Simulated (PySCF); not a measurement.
Si(AsH2)(F)2(Me) (CH5AsF2Si), SMILES F[Si](F)([AsH2])C.

Coordinates come from a B3LYP-D3(BJ)/def2-SVP optimisation. This is a generated structure with no PubChem entry under its InChIKey; it may be hypothetical.

Level of theory: B3LYP-D3(BJ)/def2-SVP in PySCF.

Frequencies are harmonic and unscaled.

Computed normal modes with their intensities:
```json
[
 {"mode": "1", "ν (cm⁻¹)": "95", "IR (km/mol)": "0.1", "moving atoms (share of kinetic energy)": "H 93 %"},
 {"mode": "2", "ν (cm⁻¹)": "140", "IR (km/mol)": "0.8", "moving atoms (share of kinetic energy)": "C 35 %, F 24 %, H 22 %, Si 10 %, As 9 %"},
 {"mode": "3", "ν (cm⁻¹)": "141", "IR (km/mol)": "0.2", "moving atoms (share of kinetic energy)": "H 87 %, F 9 %"},
 {"mode": "4", "ν (cm⁻¹)": "152", "IR (km/mol)": "1.6", "moving atoms (share of kinetic energy)": "F 65 %, H 19 %, Si 9 %"},
 {"mode": "5", "ν (cm⁻¹)": "217", "IR (km/mol)": "12.3", "moving atoms (share of kinetic energy)": "F 44 %, As 40 %, C 8 %"},
 {"mode": "6", "ν (cm⁻¹)": "223", "IR (km/mol)": "1.5", "moving atoms (share of kinetic energy)": "F 40 %, H 26 %, C 21 %, Si 14 %"},
 {"mode": "7", "ν (cm⁻¹)": "302", "IR (km/mol)": "23.7", "moving atoms (share of kinetic energy)": "F 67 %, Si 17 %, C 10 %"},
 {"mode": "8", "ν (cm⁻¹)": "404", "IR (km/mol)": "44.8", "moving atoms (share of kinetic energy)": "Si 47 %, F 22 %, H 14 %, As 9 %, C 8 %"},
 {"mode": "9", "ν (cm⁻¹)": "595", "IR (km/mol)": "6.7", "moving atoms (share of kinetic energy)": "H 86 %, C 9 %"},
 {"mode": "10", "ν (cm⁻¹)": "640", "IR (km/mol)": "8.8", "moving atoms (share of kinetic energy)": "H 95 %"},
 {"mode": "11", "ν (cm⁻¹)": "716", "IR (km/mol)": "37.8", "moving atoms (share of kinetic energy)": "C 31 %, H 26 %, Si 25 %, F 18 %"},
 {"mode": "12", "ν (cm⁻¹)": "778", "IR (km/mol)": "0.2", "moving atoms (share of kinetic energy)": "H 67 %, C 20 %, F 12 %"},
 {"mode": "13", "ν (cm⁻¹)": "796", "IR (km/mol)": "128.9", "moving atoms (share of kinetic energy)": "H 59 %, C 21 %, Si 15 %"},
 {"mode": "14", "ν (cm⁻¹)": "880", "IR (km/mol)": "178.2", "moving atoms (share of kinetic energy)": "F 45 %, Si 43 %, H 8 %"},
 {"mode": "15", "ν (cm⁻¹)": "947", "IR (km/mol)": "133.4", "moving atoms (share of kinetic energy)": "Si 49 %, F 42 %"},
 {"mode": "16", "ν (cm⁻¹)": "991", "IR (km/mol)": "24.5", "moving atoms (share of kinetic energy)": "H 98 %"},
 {"mode": "17", "ν (cm⁻¹)": "1278", "IR (km/mol)": "31.3", "moving atoms (share of kinetic energy)": "H 77 %, C 22 %"},
 {"mode": "18", "ν (cm⁻¹)": "1424", "IR (km/mol)": "8.9", "moving atoms (share of kinetic energy)": "H 96 %"},
 {"mode": "19", "ν (cm⁻¹)": "1428", "IR (km/mol)": "1.3", "moving atoms (share of kinetic energy)": "H 96 %"},
 {"mode": "20", "ν (cm⁻¹)": "2169", "IR (km/mol)": "72.5", "moving atoms (share of kinetic energy)": "H 99 %"},
 {"mode": "21", "ν (cm⁻¹)": "2180", "IR (km/mol)": "87.4", "moving atoms (share of kinetic energy)": "H 99 %"},
 {"mode": "22", "ν (cm⁻¹)": "3035", "IR (km/mol)": "0.4", "moving atoms (share of kinetic energy)": "H 97 %"},
 {"mode": "23", "ν (cm⁻¹)": "3130", "IR (km/mol)": "1.5", "moving atoms (share of kinetic energy)": "H 91 %, C 9 %"},
 {"mode": "24", "ν (cm⁻¹)": "3137", "IR (km/mol)": "1.4", "moving atoms (share of kinetic energy)": "H 91 %, C 9 %"}
]
```
